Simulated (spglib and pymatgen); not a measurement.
# K₆ZnSe₄: a form to analyse

This cell was written in a non-standard basis with a shifted origin.

```xyz
22
Lattice="15.2901 -8.8277 7.9039 0.0000 0.0000 -7.9039 10.1934 0.0000 0.0000" Properties=species:S:1:pos:R:3 pbc="T T T"
K      5.5437    -1.7079     0.4768
K     15.8506    -5.0577    -0.9531
K     10.7540    -4.5849     2.9989
K     10.0487    -1.7079     0.4768
K     15.0319    -4.5849     2.9989
K     15.1454    -7.9347     4.4288
K     20.8338    -7.9347     4.4288
K      7.7962    -3.0084    -3.4750
K     12.8930    -6.6343     0.4769
K     17.9897    -8.7625     6.9509
K      9.9351    -5.0577    -0.9531
K      2.6996    -0.8802    -4.9049
Se    12.8929    -3.3500     0.6708
Se    12.8930    -5.7619    -2.6500
Se    20.0783    -7.4985     1.3018
Se     4.7882    -2.1441    -2.6501
Se    10.8042    -2.1441    -2.6501
Se    15.9009    -7.4985     1.3018
Se    17.9897    -6.2927     4.6228
Se     7.7962    -3.8808     1.3019
Zn    12.8929    -3.3500    -1.8644
Zn    17.9897    -6.2927     2.0876
```

Find the space group, the conventional cell and the occupied Wyckoff positions.

Hexagonal, point group 6mm, Pearson symbol hP22; the primitive cell holds 22 atoms. Sites, in one of the equivalent choices of origin:

Space group P6₃mc (No. 186); a = 10.1934 Å, b = 10.1934 Å, c = 7.9039 Å, α = 90.00°, β = 90.00°, γ = 120.00°

```json
[
 {"atom": "K", "site": "6c", "symmetry": ".m.", "x": "0.1473", "y": "0.2946", "z": "0.0464"},
 {"atom": "K", "site": "6c", "symmetry": ".m.", "x": "0.0536", "y": "0.5268", "z": "0.3655"},
 {"atom": "Zn", "site": "2b", "symmetry": "3m.", "x": "0.6667", "y": "0.3333", "z": "0.2502"},
 {"atom": "Se", "site": "2b", "symmetry": "3m.", "x": "0.3333", "y": "0.6667", "z": "0.0710"},
 {"atom": "Se", "site": "6c", "symmetry": ".m.", "x": "0.3935", "y": "0.1967", "z": "0.1508"}
]
```

Structure: Materials Project mp-1147626, relaxed with DFT. By spglib and pymatgen, symprec 0.01 Å.
